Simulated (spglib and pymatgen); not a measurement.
An unreduced description of a crystal follows.

```xyz
11
Lattice="12.9608 -1.7207 -0.3182 1.8097 1.7545 -3.9153 2.4067 5.8595 -1.7999" Properties=species:S:1:pos:R:3 pbc="T T T"
Ce     5.0314     3.1475    -4.0103
Ce    11.8375     1.0264    -1.8148
Co     8.4345     2.0869    -2.9125
In     6.2287     1.6151    -1.3745
In     1.9540     2.9473    -2.7534
In     7.4320     4.5449    -2.2745
In    10.6402     2.5587    -4.4505
In    11.8436     5.4885    -5.3505
In     6.2236     6.0807    -4.9138
In    13.0520     3.9527    -2.7111
In     3.1574     5.8770    -3.6534
```

Find the space group, the conventional cell and the occupied Wyckoff positions.

Tetragonal, point group 4/mmm, Pearson symbol tP11; the primitive cell holds 11 atoms. Sites, in one of the equivalent choices of origin:

Space group P4/mmm (No. 123); a = b = 4.6565 Å, c = 12.2214 Å, α = β = γ = 90.00°

| atom | site | symmetry | x | y | z |
|---|---|---|---|---|---|
| Ce | 2g | 4mm | 0.0000 | 0.0000 | 0.3052 |
| In | 2e | mmm. | 0.0000 | 0.5000 | 0.5000 |
| In | 4i | 2mm. | 0.0000 | 0.5000 | 0.1167 |
| In | 2h | 4mm | 0.5000 | 0.5000 | 0.3062 |
| Co | 1a | 4/mmm | 0.0000 | 0.0000 | 0.0000 |

Coordinates from mp-19989 of the Materials Project (computed, not measured). (spglib and pymatgen; tolerance 0.01 Å.)
